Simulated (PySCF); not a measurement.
Gas-phase reaction: Mg + Cl → MgCl

Method: PySCF energies plus ideal-gas RRHO corrections (1 bar). The comparison is the NASA 1993 polynomial table, which mixes measured and estimated data. After a fit of one offset per element over all species, the range-separated, M06-2X, PBE0/def2-QZVP and CCSD(T)/def2-TZVPP enthalpies, where run, lie to one side of the table for MgCl (-24 kJ/mol): a fault of the table's entry, another state or a shared error of the levels is possible; this was not checked at source. † marks an energy on the PBE0/def2-TZVP geometry and frequencies. MP2 and CCSD(T) freeze the core. Open shells (unrestricted): Cl (multiplicity 2, electronic degeneracy 6), MgCl (multiplicity 2); the rest are closed-shell singlets. Spin-orbit splitting is ignored; it lowers the true energy and changes the entropy of Cl. B3LYP is the form with VWN-RPA correlation. For Mg the outer core is correlated in a valence basis, which is rough. MP2 isn't extrapolated to the basis-set limit; its ΔH°(298 K) is -321.8 kJ in def2-SVP and -335.1 kJ in def2-TZVPP. CCSD(T) isn't extrapolated to the basis-set limit; its ΔH°(298 K) is -286.9 kJ in def2-SVP and -300.8 kJ in def2-TZVPP. The harmonic model lacks anharmonicity and excited electronic states, which grow with temperature; levels with a mode under 35 cm⁻¹ are left out. The table's entry may be an old estimate for MgCl (not checked at source).

| level | ΔH°(298 K), kJ | minus table | ΔG°(1800 K), kJ |
|---|---|---|---|
| table | -311.9 | - | -155.7 |
| B3LYP/def2-TZVP† | -304.2 | 7.7 | -145.0 |
| BLYP/def2-TZVP† | -298.4 | 13.5 | -139.2 |
| CCSD(T)/def2-SVP† | -286.9 | 25.0 | -127.7 |
| MP2/def2-TZVPP† | -335.1 | -23.2 | -175.9 |
| PBE0/def2-QZVP† | -327.3 | -15.4 | -168.1 |
| r2SCAN/def2-TZVP† | -348.4 | -36.5 | -189.1 |
| ωB97X-V/def2-TZVP† | -323.5 | -11.6 | -164.3 |
